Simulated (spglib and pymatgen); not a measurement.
Space group Fm-3m (No. 225); a = 10.4237 Å, b = 10.4237 Å, c = 10.4237 Å, α = 90.00°, β = 90.00°, γ = 90.00°

```csv
atom,site,symmetry,x,y,z
Rb,8c,-43m,0.2500,0.2500,0.2500
Li,4b,m-3m,0.5000,0.5000,0.5000
Ho,4a,m-3m,0.0000,0.0000,0.0000
Cl,24e,4m.m,0.0000,0.0000,0.2518
```

Problem. List the spots of the zero-order Laue zone for the beam along [1 -1 0].

Solution. one of each Friedel pair, out to 0.47 1/Å (kinematic intensities, thin crystal, no double diffraction; above 0.5 % of the strongest):

| hkl | g (1/Å) | d (Å) | I (%) |
|---|---|---|---|
| 111 | 0.166 | 6.018 | 6.3 |
| 1 1 -1 | 0.166 | 6.018 | 6.3 |
| 002 | 0.192 | 5.212 | 2.9 |
| 220 | 0.271 | 3.685 | 17 |
| 113 | 0.318 | 3.143 | 3.8 |
| 1 1 -3 | 0.318 | 3.143 | 3.8 |
| 222 | 0.332 | 3.009 | 39 |
| 2 2 -2 | 0.332 | 3.009 | 39 |
| 004 | 0.384 | 2.606 | 100 |
| 331 | 0.418 | 2.391 | 2.9 |
| 3 3 -1 | 0.418 | 2.391 | 2.9 |
| 224 | 0.470 | 2.128 | 6.7 |
| 2 2 -4 | 0.470 | 2.128 | 6.7 |

Coordinates from mp-1205883 of the Materials Project (computed, not measured). Worked out with spglib and pymatgen to 0.01 Å.
